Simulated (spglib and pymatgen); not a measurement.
Simulated powder pattern, Cu Kα1, λ = 1.54056 Å (kinematic, ideal powder, no thermal factors, no anomalous dispersion; the 14 strongest lines at most, above 1 %, up to 2θ = 90°):

| 2θ (°) | I/Imax (%) |
|---|---|
| 14.73 | 100 |
| 17.45 | 16 |
| 26.86 | 30 |
| 29.43 | 27 |
| 29.71 | 27 |
| 32.05 | 74 |
| 35.33 | 54 |
| 35.37 | 53 |
| 48.10 | 19 |
| 48.44 | 39 |
| 48.84 | 19 |
| 50.85 | 32 |
| 61.07 | 17 |
| 61.70 | 17 |

Task: To which candidate does the pattern belong?
(A) Li2CoCl4, Cmmm (No. 65), a = 7.2384 Å, b = 9.8311 Å, c = 3.5895 Å, α = β = γ = 90.00°
(B) Li2CrCl4, C2/m (No. 12), a = 7.4871 Å, b = 10.1544 Å, c = 3.7978 Å, α = γ = 90.00°, β = 95.47°
(C) CsLi2Cl3, Pbcn (No. 60), a = 12.4080 Å, b = 7.3750 Å, c = 6.8002 Å, α = β = γ = 90.00°
(D) Li2CrF6, P2₁/c (No. 14), a = 4.6611 Å, b = 4.6737 Å, c = 10.1038 Å, α = γ = 90.00°, β = 117.09°

Result: B, Li2CrCl4, C2/m (No. 12), a = 7.4871 Å, b = 10.1544 Å, c = 3.7978 Å, α = γ = 90.00°, β = 95.47°

Other candidates: Li2CoCl4, DFT-relaxed, Materials Project mp-22980; CsLi2Cl3, DFT-relaxed, Materials Project mp-1190687; Li2CrF6, DFT-relaxed, Materials Project mp-1180673.

Coordinates from mp-567474 of the Materials Project (computed, not measured). Analysis: spglib and pymatgen, 0.01 Å.
